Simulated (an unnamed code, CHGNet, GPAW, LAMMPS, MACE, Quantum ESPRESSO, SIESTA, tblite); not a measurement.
# Amorphous 29Ga2O3-71GeO2 (mol %) (86 atoms) in GPAW, part 2 of 2

Aim: run amorphous 29Ga2O3-71GeO2 (mol %) (86 atoms) in GPAW and see how near its forces come to a plane-wave reference.

Program: GPAW 26.7.0; the method stands at each step. Banners, paths, timers and routine set-up lines are dropped from the logs unmarked, and long logs keep their key lines alone; longer cuts are marked.

So far. Step 3 (PBE, LCAO sz(dzp), h 0.18 Å): Against the first run (45 %), the force difference from the reference is 75 %, with 344 basis functions against 1118: the smaller basis costs accuracy. Step 4 (PBE, LCAO szp(dzp), h 0.18 Å): Against the first run (45 %), the force difference from the reference is 52 %, with 774 basis functions against 1118: the smaller basis costs accuracy.

## 5. PBE, plane waves 550 eV

Method: Kohn-Sham DFT, PBE, PAW, plane waves.

File run.py:

```python
import numpy as np
from ase.io import read
from gpaw import GPAW, FermiDirac, PW
from ase.parallel import parprint as print

atoms = read("structure.xyz")
atoms.calc = GPAW(
    mode=PW(550),
    xc="PBE",
    kpts={"size": (1, 1, 1), "gamma": True},
    occupations=FermiDirac(0.05),
    maxiter=200,
    symmetry={"point_group": False},
    nbands=441,
    txt="gpaw.txt",
)
energy = atoms.get_potential_energy(force_consistent=True)
forces = atoms.get_forces()
print(f"energy {energy:.6f} eV")
print("forces (eV/A)")
for i, (a, f) in enumerate(zip(atoms, forces)):
    print(f"{i:4d} {a.symbol:2s} {f[0]:10.5f} {f[1]:10.5f} {f[2]:10.5f}")
stress = -atoms.get_stress(voigt=False) * 160.21766
print("stress (GPa, compression positive)")
for row in stress:
    print(" ".join(f"{x:10.4f}" for x in row))
print(f"Fermi level {atoms.calc.get_fermi_level():.4f} eV")
for k in range(len(atoms.calc.get_ibz_k_points())):
    for s in range(atoms.calc.get_number_of_spins()):
        e = atoms.calc.get_eigenvalues(kpt=k, spin=s)
        n = np.searchsorted(e, atoms.calc.get_fermi_level())
        print(f"k {k} spin {s} levels about the Fermi level:", np.round(e[max(n - 6, 0):n], 4).tolist(), "|", np.round(e[n:n + 6], 4).tolist())
```

File structure.xyz:

```xyz
86
Lattice="10.35908 0.00000 0.00000 0.00000 10.35908 0.00000 0.00000 0.00000 10.35908" Properties=species:S:1:pos:R:3 pbc="T T T"
[... 86 atom lines left out: the same atoms as in the first run ...]
```

Started as:

```bash
$ OMP_NUM_THREADS=1 mpirun -np 2 gpaw python run.py > output.txt
```

The log of the run:

```text
energy -516.085737 eV
forces (eV/A)
   0 Ga    0.00158   -0.16401    0.06904
   1 Ga   -0.20961   -0.61720    0.15317
   2 Ga   -0.17971   -0.88638    0.29855
   3 Ga    0.50909    0.19182    0.21307
   4 Ga   -0.11425    0.42980    0.68618
   5 Ga   -0.86271   -1.08595   -0.62139
[...]
83 O     0.17385    0.02782   -3.34030
  84 O    -1.93506    0.63523   -1.21080
  85 O     0.02178    0.88148   -0.78449
stress (GPa, compression positive)
   -7.1796    -0.6396    -0.6254
   -0.6396    -7.6377    -0.0387
   -0.6254    -0.0387    -8.9070
Fermi level 3.8505 eV
k 0 spin 0 levels about the Fermi level: [3.1695, 3.2116, 3.262, 3.3261, 3.378, 3.5518] | [4.147, 5.7337, 6.109, 6.2495, 6.6126, 6.7068]
```

gpaw.txt:

```text
Input parameters:
  mode=PW(ecut=550.0),
  kpts=MonkhorstPack(size=(1, 1, 1), gamma=True),
  maxiter=200,
  nbands=441,
  occupations=Occupations(name='fermi-dirac', width=0.05, fixmagmom=False),
[... lines left out ...]
  Converge bands: occupied
[... lines left out ...]
  Fermi-Dirac:
[... lines left out ...]
convergence criteria:
- Maximum [total energy] change in last 3 cyles: 0.0005 eV / valence electron
[... lines left out ...]
Converged in 12 steps
[... lines left out ...]
  Free energy:    -516.085737
[... lines left out ...]
Fermi level: 3.851
[... lines left out ...]
|        ... |               |           |
[...]
Gap: 0.595 eV
Transition (v -> c):
  (s=0, k=0, n=219, [0.00, 0.00, 0.00]) -> (s=0, k=0, n=220, [0.00, 0.00, 0.00])
No difference between direct/indirect transitions
Stress tensor  # eV/Ang^3
|        x |        y |        z |
|----------|----------|----------|
[...]
| 0.003992 | 0.047671 | 0.000242 |
| 0.003904 | 0.000242 | 0.055593 |
```

Against the reference:

```yaml
r_m_s_force_component: 0.9798 eV/Å
r_m_s_difference_of_force_components: 198.2 meV/Å
longest_difference_of_force_vectors: 620.9 meV/Å
force_difference_over_r_m_s_force: 22.59 %
slope_of_forces_against_the_reference_s: 1.098
correlation_of_force_components: 0.9833
spacing_of_highest_filled_and_lowest_empty_level: 0.5952 eV
gap_difference: -0.0495 eV
pressure: -7.908 GPa
pressure_difference: -5.408 GPa
```

This run lies far from the reference in forces at the same functional. Basis and potentials both differ; the latter hold 440 valence electrons against the reference's 750.

Against the first run (45 %), the force difference from the reference is 23 %.

The run ends at a pressure of -7.91 GPa, with forces up to 3.3 eV/Å.

## 6. PBE, LCAO dzp, h 0.18 Å, other mixer settings

Method: Kohn-Sham DFT, PBE, PAW, atomic orbitals (dzp).

run.py, as its differences from that of step 5:

```diff
@@ -2,3 +2,3 @@
 from ase.io import read
-from gpaw import GPAW, FermiDirac, PW
+from gpaw import GPAW, FermiDirac, Mixer
 from ase.parallel import parprint as print
@@ -7,3 +7,5 @@
 atoms.calc = GPAW(
-    mode=PW(550),
+    mode="lcao",
+    basis="dzp",
+    h=0.18,
     xc="PBE",
@@ -11,5 +13,5 @@
     occupations=FermiDirac(0.05),
+    mixer=Mixer(0.1, 5, 50),
     maxiter=200,
     symmetry={"point_group": False},
-    nbands=441,
     txt="gpaw.txt",
@@ -22,6 +24,2 @@
     print(f"{i:4d} {a.symbol:2s} {f[0]:10.5f} {f[1]:10.5f} {f[2]:10.5f}")
-stress = -atoms.get_stress(voigt=False) * 160.21766
-print("stress (GPa, compression positive)")
-for row in stress:
-    print(" ".join(f"{x:10.4f}" for x in row))
 print(f"Fermi level {atoms.calc.get_fermi_level():.4f} eV")
```

structure.xyz is that of step 5.

The log of the run:

```text
energy -478.572297 eV
forces (eV/A)
   0 Ga   -0.00118    0.02131    0.22080
   1 Ga   -0.36507   -0.29487    0.33623
   2 Ga   -0.20635   -0.66824    0.61457
   3 Ga    0.67369    0.21813    0.29280
   4 Ga   -0.26625    0.61806    0.81886
   5 Ga   -0.78070   -1.00382   -0.62452
[...]
83 O     0.57352    0.12672   -3.86151
  84 O    -2.14419    0.94508   -1.69243
  85 O    -0.11409    1.10704   -0.80105
Fermi level 3.9170 eV
k 0 spin 0 levels about the Fermi level: [3.2946, 3.3376, 3.3699, 3.4362, 3.4911, 3.6673] | [4.1644, 5.7777, 6.1496, 6.2872, 6.6421, 6.7382]
```

gpaw.txt:

```text
Input parameters:
  mode=LCAO(),
  basis={'default': 'dzp'},
  h=0.18,
  kpts=MonkhorstPack(size=(1, 1, 1), gamma=True),
  maxiter=200,
[... lines left out ...]
  occupations=Occupations(name='fermi-dirac', width=0.05, fixmagmom=False),
[... lines left out ...]
  Fermi-Dirac:
[... lines left out ...]
convergence criteria:
- Maximum [total energy] change in last 3 cyles: 0.0005 eV / valence electron
[... lines left out ...]
Converged in 13 steps
[... lines left out ...]
  Free energy:    -478.572297
[... lines left out ...]
Fermi level: 3.917
[... lines left out ...]
|        ... |               |           |
|        212 |         3.158 |     2.000 |
|        213 |         3.230 |     2.000 |
[...]
|        227 |         6.966 |     0.000 |
|        ... |               |           |
|        267 |        11.335 |     0.000 |
Gap: 0.497 eV
Transition (v -> c):
  (s=0, k=0, n=219, [0.00, 0.00, 0.00]) -> (s=0, k=0, n=220, [0.00, 0.00, 0.00])
No difference between direct/indirect transitions
```

Hardware: 2 MPI ranks.

Compared with the plane-wave run:

| Item | Value |
| --- | --- |
| r.m.s. force component | 1.119 eV/Å |
| r.m.s. difference of force components | 388.5 meV/Å |
| longest difference of force vectors | 1199 meV/Å |
| force difference over r.m.s. force | 44.28 % |
| slope of forces against the reference's | 1.215 |
| correlation of force components | 0.9528 |
| gap (highest filled to lowest empty level) | 0.4971 eV |
| gap difference | -0.1476 eV |
| energy less the same-level run's | 0.0002 meV/atom |
| r.m.s. force difference from the same-level run | 5.215 meV/Å |

This run lies far from the reference in forces at the same functional. Basis and potentials both differ; the latter hold 440 valence electrons against the reference's 750.

Against the first run (45 %), the force difference from the reference is 44 %: another solver or mixer reaches the same state.

## 7. Side by side

Differences are against the plane-wave reference, forces as r.m.s. over components; share is that over the reference's r.m.s. force, slope the least-squares factor from reference forces to these. Total energies of different programs have different zeros and aren't compared.

```tsv
run	Δ force, r.m.s. (meV/Å)	share (%)	slope	Δ pressure (GPa)	Δ gap (eV)	cores
reference	-	-	-	-	-	4
GPAW PBE, LCAO dzp, h 0.18 Å	391	44.6	1.216	-	-0.145	1
GPAW PBE, LCAO sz(dzp), h 0.18 Å (coarse)	657	74.9	1.374	-	-0.369	1
GPAW PBE, LCAO szp(dzp), h 0.18 Å (coarse)	458	52.2	1.271	-	-0.239	1
GPAW PBE, plane waves 550 eV	198	22.6	1.098	-5.41	-0.0495	2
GPAW PBE, LCAO dzp, h 0.18 Å, other mixer settings	388	44.3	1.215	-	-0.148	2
```

Rows marked coarse were listed beforehand as settings not expected to be converged; some can still land near the reference.

Symmetry, cutoffs, thresholds, outputs and thread counts weren't matched or tuned between programs.

Within one program, basis, potentials and functional, energies share a zero. Each run against its twin at the usual cutoff or grid and solver:

```tsv
run	twin	Δ energy (meV/atom)	Δ force, r.m.s. (meV/Å)
GPAW PBE, LCAO dzp, h 0.18 Å, other mixer settings	LCAO dzp, h 0.18 Å	2.0e-4	5.21
```

## 8. Outcome

```
nearest in forces : GPAW PBE, plane waves 550 eV, 23 %
```

**Reading.** PBE on plane waves or a grid with other potentials, cutoffs or grids, coarse settings apart, differs from the reference by 23 % (GPAW PBE, plane waves 550 eV) of the r.m.s. force; potentials, valence shells or grid differ, and the table alone doesn't part them. The PBE runs in local orbitals, coarse settings apart, differ by 44 % (GPAW PBE, LCAO dzp, h 0.18 Å, other mixer settings) to 45 % (GPAW PBE, LCAO dzp, h 0.18 Å); basis, grid and potentials can all enter, and differences of this size make the forces unusable. Runs with settings chosen to be coarse differ by 52 % (GPAW PBE, LCAO szp(dzp), h 0.18 Å) to 75 % (GPAW PBE, LCAO sz(dzp), h 0.18 Å), their programs' other errors included. Of the electronic-structure runs, GPAW PBE, plane waves 550 eV comes nearest, at 23 %; its pressure misses by -5.4 GPa. At the same functional, gaps differ from the reference's 0.645 eV by between -0.37 and -0.05 eV. In pressure, GPAW PBE, plane waves 550 eV misses by -5.4 GPa, at the same functional. The potentials hold different valence shells: 750 electrons in the reference, 440 in GPAW; this bears on differences. GPAW's setups keep the filled d shell of Ga and Ge in the core. The reference's pressure holds the uncorrected Pulay stress of its 60 Ry basis, so small pressure differences, and their order, may be the reference's own error. GPAW's Ga setup keeps the 3d shell in the core. The quench rate of 100 K/ps is many orders above laboratory rates, so the cell is likely richer in defects and strain than a real sample. The network of bonds at the start is that of the classical potential that made the cell, and needn't be the one that DFT or experiment would give. The reference's pressure of -2.5 GPa belongs to a cell and atoms that aren't relaxed at this level. The electronic-structure runs sample only Γ, in a cell whose shortest periodic width is 10 Å.

[Also dropped from logs without a mark: logging warnings of Python, and SIESTA's first energy breakdown and zero terms.]

[Logs are printed without paths, hosts, clocks, repeated set-up lines and the standing remarks that a program may print on its own settings, such as how far it seeks lower states.]

[Hosts, paths, dates, database ids (printed as entryN), source tags and the programs' standing remarks are cut or masked in the printed files.]

[This study's Quantum ESPRESSO runs used version 7.5.]
